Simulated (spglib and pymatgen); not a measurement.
This cell was written in a non-standard basis with a shifted origin.

```xyz
12
Lattice="8.0610 2.4565 4.2725 0.0000 0.0000 -8.5450 8.0610 4.9130 0.0000" Properties=species:S:1:pos:R:3 pbc="T T T"
Ni    12.5462     5.9448    -1.8921
Ni    10.5674     4.6873    -1.1041
Ni    12.5462     5.8862     2.3804
Ni     6.4640     2.2308    -5.3766
Ta     6.9541     2.2308    -2.4707
Ta    10.0774     4.6873     1.8018
Ta     5.9693     2.2308     0.3967
Ta    11.0621     4.6873    -3.8758
V      8.5157     4.6873    -2.5825
V      4.4852     2.2308    -4.0154
V      8.5157     3.4357    -0.3744
V      8.5157     3.4823    -4.6469
```

### Question
Reduce this cell to its standard setting and name the space group.

### Answer
Orthorhombic, point group mm2, Pearson symbol oS24; the primitive cell holds 12 atoms. Sites, in one of the equivalent choices of origin:

Space group Amm2 (No. 38); a = 8.061 Å, b = 4.913 Å, c = 8.545 Å, α = 90.00°, β = 90.00°, γ = 90.00°

```tsv
atom	site	symmetry	x	y	z
Ta	4c	.m.	0.1841	0.0000	0.6754
Ta	4c	.m.	0.3063	0.0000	0.3398
V	2a	mm2	0.0000	0.0000	0.1591
V	4e	m..	0.5000	0.2547	0.0852
V	2b	mm2	0.5000	0.5000	0.3268
Ni	4c	.m.	0.2455	0.0000	0.9998
Ni	4d	m..	0.0000	0.2440	0.4076
```

Structure: Materials Project mp-1217864, relaxed with DFT. Analysis: spglib and pymatgen, 0.01 Å.
